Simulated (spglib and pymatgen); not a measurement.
Simulated powder pattern, Fe Kα, λ = 1.93735 Å (kinematic, ideal powder, no thermal factors, no anomalous dispersion; the 14 strongest lines at most, above 1 %, up to 2θ = 90°):

```
2θ (°)  I/Imax (%)
------  ----------
14.05           33
15.38           30
33.26           63
33.36           33
35.17           56
38.02           95
38.05          100
40.90           33
43.04           44
44.08           18
45.53           31
45.69           32
64.73           20
65.18           27
```

**Question.** Which structure gives this pattern?
A) NaErGeO4, Pnma (No. 62), a = 11.3087 Å, b = 6.3677 Å, c = 5.2355 Å, α = β = γ = 90.00°
B) NaTbGeO4, Pnma (No. 62), a = 11.5678 Å, b = 6.5404 Å, c = 5.3425 Å, α = β = γ = 90.00°
C) NaCd2(GeO3)3, P-1 (No. 2), a = 7.1936 Å, b = 7.2573 Å, c = 8.1420 Å, α = 93.96°, β = 102.70°, γ = 90.22°
D) Na2Cd(GeS3)2, Cc (No. 9), a = 7.4450 Å, b = 12.8773 Å, c = 11.7450 Å, α = γ = 90.00°, β = 99.05°

**Answer.** C, NaCd2(GeO3)3, P-1 (No. 2), a = 7.1936 Å, b = 7.2573 Å, c = 8.1420 Å, α = 93.96°, β = 102.70°, γ = 90.22°

Other candidates: Na2Cd(GeS3)2, DFT-relaxed, Materials Project mp-1190146; NaErGeO4, DFT-relaxed, Materials Project mp-17487; NaTbGeO4, DFT-relaxed, Materials Project mp-16927.

The structure is the DFT-relaxed one (GGA, GGA+U or r2SCAN) of Materials Project entry mp-727792. (spglib and pymatgen; tolerance 0.01 Å.)
